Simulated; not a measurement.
Worked example: self-consistent single point of K2SrCl4 (R-3m, 7 atoms in the cell) in the unnamed code.

Computed with HSE06, default PAW files made with PBE (plane waves; the unnamed code).

```xyz
7
Lattice="2.6942 1.5555 9.0788 -2.6942 1.5555 9.0788 0.0000 -3.1110 9.0788" Properties=species:S:1:pos:R:3 pbc="T T T"
K      0.0000     0.0000    20.9756
K      0.0000     0.0000     6.2609
Sr     0.0000     0.0000     0.0000
Cl     0.0000     0.0000    24.2497
Cl     0.0000     0.0000     2.9868
Cl     0.0000     0.0000    17.4421
Cl     0.0000     0.0000     9.7944
```

Reference input (self-consistent single point, DFT, PBE0, plane waves, default PAW files made with PBE): basis.ecutwfc = 30.9 Ry; kpoints.mp_grid.grid = 3 3 3; hamiltonian.xc = pbe0; hamiltonian.pseudopotentials = {kind: paw} (the program's default PAW files); scf.occupations.method = gaussian; scf.occupations.width = 0.0037 Ry. This run's input differs from it in these lines:

Input for the unnamed code:
```diff
@@ -18,3 +18,3 @@
 hamiltonian:
-  xc: pbe0
+  xc: hse06
   pseudopotentials: { kind: paw }
```

The program printed (abridged):

```
   [... inner SCF lines left out ...]
SCF 1 stopped early in 3 iterations: F = -10952.715060 eV  dr2 = 2.44e-5
Functional: x = pbe(κ = 0.804, μ = 0.2195149727645171) + 0.25 (exact − pbe) at short range (hse, ω = 0.20786987370883472 Å⁻¹), c = pbe(β = 0.06672455060314922); HSE06 as pw.x's `hse` composes it (authors' and Libxc's form: `xc: wpbeh`)
Exchange kernel: α = 0.2500, screened, ω = 0.2079 Å⁻¹, Wigner–Seitz truncation, v(0) = 1036.7020 eV·Å³, q-mesh 3×3×3, nearest image of the exchange supercell L = 16.17 Å, pair-density grid 32×32×64, without the augmentation charges, whose exchange [...]
SCF 2 stopped early in 6 iterations: F = -10960.204172 eV  dr2 = 3.12e-7
hybrid outer 1: dexx = +8.380e-3 eV, tail = 1.29e-5 eV
Exchange kernel: α = 0.2500, screened, ω = 0.2079 Å⁻¹, Wigner–Seitz truncation, v(0) = 1036.7020 eV·Å³, q-mesh 3×3×3, nearest image of the exchange supercell L = 16.17 Å, pair-density grid 32×32×64, without the augmentation charges, whose exchange [...]
SCF 3 converged in 4 iterations: F = -10960.204171 eV  dr2 = 9.83e-10
hybrid outer 2: dexx = +2.082e-7 eV, tail = 8.73e-9 eV, Δε = 1.64e-3 eV (about 4.24e-5 eV left of the loop's levels), ΔF = 2.19e-3 eV/Å (tail 3.61e-4)
hybrid SCF converged: 2 outer / 10 inner (+3 warm-up), last move |dexx| = 2.08e-7 eV, tail = 8.73e-9 eV
Stability not checked (fock_operator)
Free energy (F): -10960.204171 eV
Frozen-core exchange: fock
Internal energy: -10960.204171 eV  (E = F + TS)
E sigma→0 (E₀):  -10960.204171 eV
Fermi energy:    3.409294 eV
--- Forces (eV/Å), atoms counted from 1 ---
  atom   1  K      0.00000000    -0.00000000     0.03241257
  atom   2  K      0.00000000     0.00000000    -0.03241257
  atom   3  Sr    -0.00000000     0.00000000    -0.00000000
  atom   4  Cl     0.00000000    -0.00000000     0.10306450
   [... lines left out ...]
  atom   7  Cl    -0.00000000     0.00000000    -0.04156793
--- Stress (GPa, compression-positive) ---
       -1.216406       0.000000      -0.000000
        0.000000      -1.216406      -0.000000
       -0.000000      -0.000000      -1.199572
  P = ⅓ Tr σ = -1.2108 GPa (-12.108 kbar)
  The stress holds the Pulay correction. Without it, at fixed plane waves, as pw.x and ABINIT print it: P = -1.2135 GPa
```

The run converged, with 13 iterations in all over 3 SCF loops. Against the reference run the pressure hardly changes (-1.25 to -1.21 GPa), the largest force goes from 0.107 to 0.103 eV/Å and the gap on the mesh goes from 6.665 to 5.933 eV.

The starting cell comes from a database of computed structures (which also holds hypothetical and non-ambient phases and stackings), without a prior relaxation at this level. Its lattice was rescaled by a random factor within 2.5 % of one. The unnamed code's pressure includes its estimate of the finite-basis (Pulay) stress.

Cost on one core of a shared machine: roughly 90 s.
